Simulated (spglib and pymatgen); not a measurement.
## ErInCu4 in F-43m

Space group F-43m (No. 216); a = b = c = 7.136 Å, α = β = γ = 90.00°

```json
[
 {"atom": "Er", "site": "4d", "symmetry": "-43m", "x": "0.7500", "y": "0.7500", "z": "0.7500"},
 {"atom": "In", "site": "4a", "symmetry": "-43m", "x": "0.0000", "y": "0.0000", "z": "0.0000"},
 {"atom": "Cu", "site": "16e", "symmetry": ".3m", "x": "0.3748", "y": "0.3748", "z": "0.3748"}
]
```

### Question
Describe the stacking of atomic layers parallel to (110) and the surface mesh of an ideal cut.

### Answer
Surface mesh 5.046 Å × 7.136 Å, angle 90.0°, area 36.01 Å². The stacking repeats (up to a lateral shift) every 2.523 Å. Layers (atoms within 0.1 Å grouped), per mesh:

```csv
layer,height (Å),atoms,gap to next (Å)
1,0.00,Er In Cu2,1.26
2,1.26,Cu2,1.26
```

The structure is the DFT-relaxed one (GGA, GGA+U or r2SCAN) of Materials Project entry mp-1206262. Analysis: spglib and pymatgen, 0.01 Å.
